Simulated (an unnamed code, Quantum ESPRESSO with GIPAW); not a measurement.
## Shieldings and field gradients in LiScF4

The task is to compute NMR shifts of LiScF4 site by site and to simulate its spectra.

Calculated with Quantum ESPRESSO with GIPAW 8.0dev (patched build); DFT, PBEsol, plane-wave PAW (pslibrary 1.0.0 recipes), scalar-relativistic, GIPAW; a patched development version of the program.

Most raw output is cut from this account.

### Step 1. Set-up

Symmetry: I4_1/a, No. 88, tetragonal system. The conventional cell has a = 4.981 Å, b = 4.981 Å, c = 10.075 Å, α = 90.00°, β = 90.00°, γ = 90.00°. Nearest to Sc lie 8 F at 2.08 to 2.20 Å. Nearest to F lie 1 Li at 1.87 Å and 2 Sc at 2.08 to 2.20 Å. Li has 4 F at 1.87 Å nearest. Farther neighbours and most contacts between anions are not listed.

The cell is an entry of the Crystallography Open Database; it need not be the form that is stable at ambient conditions.

This structure had its atoms relaxed beforehand (DFT, PBEsol, plane-wave PAW (pslibrary 1.0.0 recipes), Quantum ESPRESSO with GIPAW), starting from the database entry, since shieldings follow bond lengths closely.

### Step 2. The SCF step

First the ground state. The response equations take the occupied wavefunctions as exact, so conv_thr is set much tighter than for an energy. No empty states are asked for: the response is solved without them. The mesh has a spacing of 0.45 Å⁻¹ at most. The PAW files were made with ld1.x from the pslibrary 1.0.0 recipes, with GIPAW reconstruction switched on (the recipe of F slightly mended, as the packaged one fails to give a sound file).

scf.in

```
&control
  calculation = 'scf'
  prefix = 'x'
  outdir = './tmp/'
  pseudo_dir = './'
/
&system
  ibrav = 0
  nat = 12
  ntyp = 3
  ecutwfc = 60
  ecutrho = 410
  nbnd = 42
/
&electrons
  conv_thr = 1.0d-10
  mixing_beta = 0.7
  electron_maxstep = 100
/
ATOMIC_SPECIES
  Sc 44.956 Sc.pbesol-spn-kjpaw_psl.1.0.0-gipaw.UPF
  F 18.998 F.pbesol-n-kjpaw_psl.1.0.0-gipaw.UPF
  Li 6.940 Li.pbesol-sl-kjpaw_psl.1.0.0-gipaw.UPF
CELL_PARAMETERS angstrom
  -2.49030000 2.49030000 5.03750000
  2.49030000 -2.49030000 5.03750000
  2.49030000 2.49030000 -5.03750000
ATOMIC_POSITIONS crystal
  Sc 0.50000000 0.50000000 -0.00000000
  Sc 0.25000000 0.75000000 0.50000000
  F 0.11867135 0.50820360 0.96690789
  F 0.90176346 0.36867135 0.11046775
  F 0.54129570 0.15176346 0.03309211
  F 0.25820360 0.79129570 0.88953225
  F 0.63132865 0.74179640 0.53309211
  F 0.84823654 0.88132865 0.38953225
  F 0.20870430 0.09823654 0.46690789
  F 0.49179640 0.45870430 0.61046775
  Li -0.00000000 -0.00000000 -0.00000000
  Li 0.75000000 0.25000000 0.50000000
K_POINTS automatic
  4 4 4 0 0 0
```

The run is started by

```sh
$ mpirun -np 4 pw.x -nk 4 -in scf.in > scf.out
```

Hardware: 4 MPI ranks of Arm Neoverse N1, shared host.

It converged in 24 cycles to an estimated accuracy of 1e-12 Ry, on 14 irreducible k-points.

### Step 3. Magnetic response

A uniform field breaks periodicity, so gipaw.x applies it as a wave of small q and takes the limit. It solves for the first-order states, builds the induced current and gets the field at each nucleus by Biot–Savart; the PAW spheres add what the smooth waves miss near the nuclei. pawproj makes the reconstruction use the PAW data sets' own projectors.

nmr.in

```
&inputgipaw
  job = 'nmr'
  prefix = 'x'
  tmp_dir = './tmp/'
  restart_mode = 'from_scratch'
  verbosity = 'low'
  q_gipaw = 0.01
  spline_ps = .true.
  conv_threshold = 1.0d-11
  use_nmr_macroscopic_shape = .false.
  pawproj(1) = .true.
  pawproj(2) = .true.
  pawproj(3) = .true.
/
```

The run is started by

```sh
$ mpirun -np 4 gipaw.x -in nmr.in > nmr.out
```

The f-sum rule is met to 0.026 of 75.8 (0.03 %). Converged shieldings require that this miss be small, but a small miss does not prove them.

From the symmetric part of each tensor, with principal values σ11 ≤ σ22 ≤ σ33: σ_iso is their mean, the span is σ33 − σ11 and the skew 3(σ_iso − σ22)/span. (gipaw.x prints an anisotropy in another convention.)

```
site  atom no.  atoms in cell  σ_iso (ppm)  span (ppm)   skew
  Sc         1              2          832          44  -1.00
   F         3              8        136.6       158.8   0.29
  Li        11              2        81.60        5.24  -1.00
```

The macroscopic shape term is switched off. For a spherical sample the valence susceptibility of this run would add about 6 ppm to every site, a rough estimate, since the susceptibility converges slowly and lacks part of the PAW terms. Differences within the crystal don't depend on it, but shieldings of different compounds can't be compared to better than a few ppm without it.

An axis of order three or more runs through Sc and Li, so two principal values coincide and the skew is ±1. In this run the largest span is that of F (site symmetry 1), with principal values 64.9, 121.4 and 223.7 ppm.

How the isotropic values are made up (ppm). The core part is that of the free atom's core; bare is the current of the smooth valence states; the last two are what the PAW spheres add to the diamagnetic and the paramagnetic current:

```
site    core  bare  reconstruction, dia  reconstruction, para
  Sc  1336.1  20.1                 -9.6                -514.7
   F   305.8  60.4                 43.3                -272.9
  Li     0.0  13.7                 69.8                  -1.9
```

### Step 4. Electric field gradients

7Li and 45Sc have a quadrupole moment, which couples to the field gradient and broadens the lines. The gradient is a property of the ground-state density and needs no response; it is taken from a second code that counts the whole PAW charge. C_Q = eQV_zz/h, with Q = -0.0401 barn for 7Li, -0.22 barn for 45Sc.

This step: DFT, PBEsol, plane-wave PAW, default files (PAW set soft_2), scalar-relativistic, field gradients (unnamed code), on the same atoms.

input.yaml

```yaml
crystal:
  lattice:
    - [-2.4903, 2.4903, 5.0375]
    - [2.4903, -2.4903, 5.0375]
    - [2.4903, 2.4903, -5.0375]
  atoms:
    - { symbol: Sc, position: [0.5, 0.5, 0.0] }
    - { symbol: Sc, position: [0.25, 0.75, 0.5] }
    - { symbol: F, position: [0.1186713522, 0.5082035974, 0.9669078946] }
    - { symbol: F, position: [0.9017634575, 0.3686713522, 0.1104677548] }
    - { symbol: F, position: [0.5412957027, 0.1517634575, 0.0330921054] }
    - { symbol: F, position: [0.2582035974, 0.7912957027, 0.8895322452] }
    - { symbol: F, position: [0.6313286478, 0.7417964026, 0.5330921054] }
    - { symbol: F, position: [0.8482365425, 0.8813286478, 0.3895322452] }
    - { symbol: F, position: [0.2087042973, 0.0982365425, 0.4669078946] }
    - { symbol: F, position: [0.4917964026, 0.4587042973, 0.6104677548] }
    - { symbol: Li, position: [0.0, 0.0, 0.0] }
    - { symbol: Li, position: [0.75, 0.25, 0.5] }
kpoints:
  mp_grid: { grid: [5, 5, 5] }
scf:
  occupations: { method: fixed }
hamiltonian:
  xc: pbesol
  pseudopotentials: { kind: paw, frozen_core: stored }
output:
  forces: false
  stress: false
  efg: { quadrupole_moments_barn: { Sc: -0.22, Li: -0.0401 } }
  write_density: true
  write_potential: true
  elf: true
  volumetric_format: npy
```

The run is started by

```sh
$ dft run input.yaml --threads 4 --pin off --max-ram 8192MiB --backend cpu --events-out ev --progress --plain --runs-dir out
```

Wall time 4.5 s (4 threads); peak memory 0.54 GiB.

Among nuclei of half-integer spin the second-order effect is largest for 45Sc on Sc (spin 7/2, C_Q -1.61 MHz): at 9.4 T it moves the centre of gravity of the MAS line by -0.70 ppm from δ_iso, and by a quarter of that at twice the field, by δ_Q = −(3/40)(C_Q/ν0)²(1 + η²/3)[I(I+1) − 3/4]/[I²(2I−1)²] × 10⁶ ppm with ν0 = 97.4 MHz.

### Step 5. Sites, surroundings and shifts

A shielding is counted from the bare nucleus and a shift from a reference compound, with the opposite sign. A fitted line does better than one reference, as its slope takes up part of the functional's error. For ¹H and ⁷Li, with little paramagnetic shielding, slope and scatter come mostly from geometry, vibration and the shape term.

Reference lines, from the same functional and files: 19F bound to cations with low empty d or f shells (Ca, Sc, Ti, La and kin; for O also their heavier kin), which semilocal functionals deshield too much: δ = (44.2 − σ) / 1.409, zero at CFCl3, fitted to 5 measured values, from CaF2, LaF3 and ScF3, with a scatter of 5.3 ppm r.m.s., on σ without the shape term; 7Li: δ = (87.45 − σ), zero at aqueous Li+, fitted to 8 measured values, from Li2CO3, Li2O, Li2S, Li2Si2O5, LiBr, LiCl, LiF and LiPF6, with a scatter of 0.96 ppm r.m.s., with σ taken with the shape term of a sphere (6.4 ppm here). Kinds of site that fitted badly were split off after the misses were seen, so the scatter is that of the points kept.

Covalently bonded atoms count as neighbours within 1.18 times the sum of their radii. Otherwise a cation's neighbours lie within 1.2 times its shortest bond (1.3 for large cations, each anion's radius taken off where they differ), and an anion's are the cations that count it.

```
site  atom no.  atoms in cell    surroundings     bonds (Å)  δ_iso (ppm)  C_Q (MHz)   η_Q
  Sc         1              2            ScF8  2.08 to 2.20            -      -1.61  0.00
   F         3              8  bound to LiSc2  1.87 to 2.20        -65.6          -     -
  Li        11              2            LiF4         1.872        -0.57     -0.141  0.00
```

Simulated spectrum: 19F MAS at 40 kHz, 20 T (801.6 MHz), lines broadened by 2 ppm; rigid lattice, with dipolar and J couplings left out. Lines over 1.5 % of the strongest (ppm: area): 34.2: 0.02, -15.7: 0.14, -65.6: 1.00, -115.5: 0.11, -165.4: 0.03. Spinning sidebands lie 49.9 ppm apart.

Simulated spectrum, 7Li fast MAS, 11.7 T (193.6 MHz), central transition to second order, lines broadened by 0.5 ppm; rigid lattice, with dipolar and J couplings and satellite transitions left out: a single narrow line at -0.59 ppm.

### Step 6. Other settings and structures

Each row names what was changed: another q tests the long-wave limit.

Changes of σ_iso (ppm) against the run above (PBEsol, cutoffs 60 and 410 Ry, mesh 4×4×4).

```
          run  f-sum miss    Sc     F     Li
q_gipaw 0.003       0.025  -0.0  -0.0  -0.00
```

### Step 7. Summary of results

```
19F shift                         : -65.6 ppm
7Li shift                         : -0.57 ppm
7Li size of C_Q                   : 0.141 MHz
45Sc shielding without shape term : 832 ppm
45Sc size of C_Q                  : 1.61 MHz
```

**Reading.** 19F has one site (bound to LiSc2), with isotropic shift -65.6 ppm. 7Li has one site (LiF4), with isotropic shift -0.57 ppm and C_Q -0.14 MHz. A finer mesh and a higher cutoff were not carried through on these files. Semilocal functionals place the empty 3d states of Sc too low, which is known to deshield neighbouring F too much. This build of gipaw.x prints that it is not audited and that its numbers are no references by themselves. It also reports spline_ps as false although the input sets it; why was not traced. The field gradients use PAW files made for PBE.

[Logs are printed without paths, hosts, clocks, repeated set-up lines and the standing remarks that a program may print on its own settings, such as how far it seeks lower states.]

[Hosts, paths, dates, database ids (printed as entryN), source tags and the programs' standing remarks are cut or masked in the printed files.]

[Where no reference line passes its bar on scatter, no shift is given, so a measured shift of this compound may stand uncompared.]
